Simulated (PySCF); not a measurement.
C₅H₇N, SMILES CC/C=C\C#N. Atoms are numbered in the order given.

```xyz
13

C     -2.2798     0.6274     0.5402
C     -1.2667    -0.4227     0.0622
C     -0.3614     0.1044    -1.0062
C      0.9788     0.2110    -0.9349
C      1.7384    -0.1944     0.2082
N      2.3636    -0.5191     1.1321
H     -1.7683     1.4916     0.9916
H     -2.8978     0.9993    -0.2933
H     -2.9565     0.1994     1.2954
H     -0.6719    -0.7939     0.9112
H     -1.8150    -1.2912    -0.3469
H     -0.8426     0.4534    -1.9276
H      1.5511     0.6216    -1.7717
```
Charge 0, spin multiplicity 1.

The structure is a stationary point at B3LYP-D3(BJ)/def2-SVP. One conformer was computed; it need not be the lowest.

Method: B3LYP/pcSseg-1 (PySCF).

GIAO shieldings, no solvent; atoms listed in one row are averaged. δ = σ(ref) − σ: ¹³C against TMS (σ = 181.3 ppm); ¹⁵N against NH3 (σ = 265.5 ppm); ¹H against TMS (σ = 31.68 ppm), references at their B3LYP-D3(BJ)/def2-TZVP geometries, non-relativistic.

Computed chemical shifts:
| nucleus | atoms | count | δ (ppm) |
|---|---|---|---|
| ¹³C | C3 | 1 | 170.3 |
| ¹³C | C5 | 1 | 121.4 |
| ¹³C | C4 | 1 | 108.1 |
| ¹³C | C2 | 1 | 33.0 |
| ¹³C | C1 | 1 | 18.0 |
| ¹⁵N | N6 | 1 | 333.8 |
| ¹H | H12 | 1 | 6.71 |
| ¹H | H13 | 1 | 5.42 |
| ¹H | H10 | 1 | 3.09 |
| ¹H | H11 | 1 | 2.41 |
| ¹H | H7, H8, H9 | 3 | 1.44 |
